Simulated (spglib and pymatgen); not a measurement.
## SrZnCl$_{4}$ in I4₁/a

Space group I4₁/a, origin choice 1 (No. 88); a = 6.504 Å, b = 6.504 Å, c = 14.424 Å, α = 90.00°, β = 90.00°, γ = 90.00°

```csv
atom,site,symmetry,x,y,z
Sr,4a,-4..,0.0000,0.0000,0.0000
Zn,4b,-4..,0.0000,0.0000,0.5000
Cl,16f,1,0.2415,0.3445,0.0812
```

The cell is strained by -3 % along [100]; perpendicular directions and fractional coordinates are kept.

**Question.** Which space group has the crystal after this change?

**Answer.** Monoclinic, point group 2/m (order 4, from 8), Pearson symbol mS24. Sites in one of the equivalent settings:

Space group C2/c (No. 15); a = 9.061 Å, b = 14.424 Å, c = 6.309 Å, α = 90.00°, β = 134.13°, γ = 90.00°

```
atom  site  symmetry       x       y       z
----  ----  --------  ------  ------  ------
Sr      4e         2  0.0000  0.6250  0.2500
Zn      4e         2  0.0000  0.1250  0.2500
Cl      8f         1  0.1555  0.2062  0.1470
Cl      8f         1  0.2585  0.0438  0.6639
```

Structure: Materials Project mp-23034, relaxed with DFT. (spglib and pymatgen; tolerance 0.01 Å.)
